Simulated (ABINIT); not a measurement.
An input for ABINIT 10.8.3 (BP (F-43m)):

```
acell 3*1.0 Angstrom
rprim 
  0.000000000000 2.269000000000 2.269000000000
  2.269000000000 0.000000000000 2.269000000000
  2.269000000000 2.269000000000 0.000000000000
ntypat 2
znucl 5 15
natom 2
typat 1 2
xred 
  0.000000000000 0.000000000000 0.000000000000
  0.250000000000 0.250000000000 0.250000000000
pp_dirpath "pseudos"
pseudos "B.upf, P.upf"
ecut 34
ngkpt 6 6 6
nshiftk 1
shiftk 0 0 0
kptopt 1
chksymbreak 0
istwfk *1
occopt 1
irdwfk 1
optdriver 4
nband 132
gwcalctyp 2
ecutsigx 34
symsigma 1
nkptgw 16
kptgw 
  0.0000000000 0.0000000000 0.0000000000
  0.1666666667 0.0000000000 0.0000000000
  0.3333333333 0.0000000000 0.0000000000
  0.5000000000 0.0000000000 0.0000000000
  0.1666666667 0.1666666667 0.0000000000
  0.3333333333 0.1666666667 0.0000000000
  0.5000000000 0.1666666667 0.0000000000
  -0.3333333333 0.1666666667 0.0000000000
  -0.1666666667 0.1666666667 0.0000000000
  0.3333333333 0.3333333333 0.0000000000
  0.5000000000 0.3333333333 0.0000000000
  -0.3333333333 0.3333333333 0.0000000000
  0.5000000000 0.5000000000 0.0000000000
  0.5000000000 0.3333333333 0.1666666667
  -0.3333333333 0.3333333333 0.1666666667
  -0.3333333333 0.5000000000 0.1666666667
bdgw 
  1 8
  1 8
  1 8
  1 8
  1 8
  1 8
  1 8
  1 8
  1 8
  1 8
  1 8
  1 8
  1 8
  1 8
  1 8
  1 8
ecuteps 9
irdscr 1
indata_prefix "in"
outdata_prefix "out"
tmpdata_prefix "tmp"
```

```sh
OMP_NUM_THREADS=1 mpirun -n 4 abinit run.abi > log
```

Estimate wall time and host memory on 4 MPI ranks of Arm Neoverse V2, shared host.

It took 4.9 min; on shared hardware allow 2.4 min to 9.7 min. Peak host memory was 1.3 GiB.

[Paths, hosts, dates, memory and timing lines, banners, echoed tables and standing remarks are left out of the program output.]

[Logs are printed without paths, hosts, clocks, repeated set-up lines and the standing remarks that a program may print on its own settings, such as how far it seeks lower states.]

[Runs of the session that timed out or met a known fault of the program may be left out.]

[Hosts, paths, dates, database ids (printed as entryN), source tags and the programs' standing remarks are cut or masked in the printed files.]

[G0W0 gaps are taken among the corrected bands and points alone; a level outside them can change the order at an edge.]

[Where the unnamed code stands beside ABINIT at settings called matched, ABINIT's density can come from a denser mesh and the files from another edition; pairs whose starting gaps differed by over 0.03 eV were left out, so agreement reads better than it is.]
